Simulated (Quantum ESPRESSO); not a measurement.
# Electric field gradients in Sr₂CaI₆

```
CaSr2I6
1.0
    8.15116     0.00000     0.00000
   -4.07558     7.05911     0.00000
    0.00000     0.00000     7.18990
Sr Ca I
2 1 6
Direct
  0.33333   0.66667   0.50000
  0.66667   0.33333   0.50000
  0.00000   0.00000   0.00000
  0.00000   0.67105   0.75784
  0.00000   0.32895   0.24216
  0.32895   0.32895   0.75784
  0.67105   0.67105   0.24216
  0.67105   0.00000   0.75784
  0.32895   0.00000   0.24216
```
The cell comes from the Materials Project (a computed structure). It is Sr2CaI6 in P-31m; whether this form has been observed was not checked. Stability against distortions was not tested.

Convention: |Vzz| is the largest principal value, η_Q = (Vxx − Vyy)/Vzz, |C_Q| = |eQVzz/h|. Cores are frozen. Sr, I had no test against all-electron runs. Spin–orbit coupling is left out, a limit on I. Where η passes 0.9 the sign of Vzz means little. The structure is static (0 K, no zero-point motion).

Quadrupole moments taken as inputs (sizes, barn, from the tables of PySCF and pymatgen): ⁸⁷Sr 0.305, ⁴³Ca 0.0408, ¹²⁷I 0.696.

What do the calculations give at each independent site (field gradients by a PBE PAW density (pw.x of a modified build of Quantum ESPRESSO, JTH datasets) with the all-electron reconstruction of Petrilli and co-workers, 20 Ha, k-mesh 3×3×3 through Γ)?


```tsv
site	site symmetry	Vzz (a.u.)	η_Q	∣C_Q∣ (MHz)
Sr (atoms 1, 2)	32	0.026	0.00	1.84 (⁸⁷Sr)
Ca (atom 3)	-3m	under 0.02	–	under 0.19 (⁴³Ca)
I (atoms 4, 5, 6, 7, 8, 9)	m	-1.893	0.99	310 (¹²⁷I)
```
